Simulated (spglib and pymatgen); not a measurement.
```cif
data_Cu16Fe4O42P8
_chemical_formula_sum 'Fe4 Cu16 P8 O42'
_space_group_name_H-M_alt 'C2/m'
_space_group_IT_number 12
_space_group_name_Hall '-C 2y'
_cell_length_a 16.17010
_cell_length_b 6.04710
_cell_length_c 9.63837
_cell_angle_alpha 90.000
_cell_angle_beta 114.137
_cell_angle_gamma 90.000
loop_
_atom_site_label
_atom_site_type_symbol
_atom_site_symmetry_multiplicity
_atom_site_Wyckoff_symbol
_atom_site_fract_x
_atom_site_fract_y
_atom_site_fract_z
_atom_site_occupancy
Fe1 Fe 4 f 0.25000 0.25000 0.50000 1
Cu1 Cu 4 i 0.37000 0.00000 0.36430 1
Cu2 Cu 4 i 0.03200 0.50000 0.31510 1
Cu3 Cu 8 j 0.38360 0.24320 0.04940 1
P1 P 4 i 0.08170 0.00000 0.21210 1
P2 P 4 i 0.27030 0.50000 0.22080 1
O1 O 4 i 0.12210 0.00000 0.08900 1
O2 O 4 i 0.16030 0.00000 0.37700 1
O3 O 8 j 0.02540 0.21250 0.19240 1
O4 O 4 i 0.33550 0.50000 0.14250 1
O5 O 4 i 0.16840 0.50000 0.10450 1
O6 O 8 j 0.28540 0.29080 0.32200 1
O7 O 4 i 0.33900 0.00000 0.55090 1
O8 O 4 i 0.40000 0.00000 0.19250 1
O9 O 2 d 0.00000 0.50000 0.50000 1
```

Q: Which lines does a powder of this crystal give with neutron radiation (λ = 1.5401 Å)?

A: Simulated powder pattern, neutron, λ = 1.5401 Å (kinematic, ideal powder, no thermal factors, coherent scattering alone; the 30 strongest lines at most, above 1 %, up to 2θ = 90°):

```
2θ (°)  d (Å)  I/Imax (%)              hkl
------  -----  ----------  ---------------
12.09   7.314          24         (-2 0 1)
17.40   5.092          24         (-1 1 1)
18.57   4.773          27            (201)
20.06   4.421          30            (111)
22.24   3.994          49         (-3 1 1)
28.26   3.154          30            (311)
29.81   2.993          74            (401)
30.17   2.959          48         (-4 0 3)
35.09   2.554          47            (221)
38.45   2.338          37            (420)
40.94   2.202          52         (-2 2 3)
42.45   2.127          22            (421)
42.64   2.118          21         (-5 1 4)
45.90   1.975          23         (-8 0 1)
45.94   1.973          33            (512)
47.61   1.908          20            (620)
48.47   1.876          51         (-2 2 4)
50.58   1.803          23         (-5 1 5)
50.72   1.798          26            (711)
51.32   1.778          21            (024)
54.55   1.680          22         (-8 2 2)
58.45   1.577          97            (622)
58.99   1.564         100         (-6 2 5)
61.24   1.512          96            (040)
67.01   1.395          65            (225)
67.71   1.382          84  (-10 2 4)+(604)
68.57   1.367          22            (116)
69.59   1.349          26            (441)
69.71   1.347          34        (-12 0 3)
69.78   1.346          21         (-4 4 3)
```

Coordinates from mp-1201149 of the Materials Project (computed, not measured). (spglib and pymatgen; tolerance 0.01 Å.)
